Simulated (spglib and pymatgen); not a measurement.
```
CELL_PARAMETERS angstrom
      6.57491     0.00000     0.00000
      0.00000     5.11166     0.00000
      0.00000     0.00000     9.48032
ATOMIC_POSITIONS crystal
  Tb 0.80921 0.25000 0.92595
  Tb 0.19079 0.75000 0.07405
  Tb 0.69079 0.75000 0.42595
  Tb 0.30921 0.25000 0.57405
  Tb 0.97360 0.25000 0.29139
  Tb 0.02640 0.75000 0.70861
  Tb 0.52640 0.75000 0.79139
  Tb 0.47360 0.25000 0.20861
  Al 0.28957 0.25000 0.89719
  Al 0.71043 0.75000 0.10281
  Al 0.21043 0.75000 0.39719
  Al 0.78957 0.25000 0.60281
```

Question: Give it as an XYZ file.

Answer: 
```xyz
12
Lattice="6.5749 0.0000 0.0000 0.0000 5.1117 0.0000 0.0000 0.0000 9.4803" Properties=species:S:1:pos:R:3 pbc="T T T"
Tb     5.3205     1.2779     8.7783
Tb     1.2544     3.8337     0.7020
Tb     4.5419     3.8337     4.0381
Tb     2.0330     1.2779     5.4422
Tb     6.4013     1.2779     2.7625
Tb     0.1736     3.8337     6.7178
Tb     3.4610     3.8337     7.5026
Tb     3.1139     1.2779     1.9777
Al     1.9039     1.2779     8.5056
Al     4.6710     3.8337     0.9747
Al     1.3836     3.8337     3.7655
Al     5.1914     1.2779     5.7148
```

Coordinates from mp-1103391 of the Materials Project (computed, not measured). By spglib and pymatgen, symprec 0.01 Å.
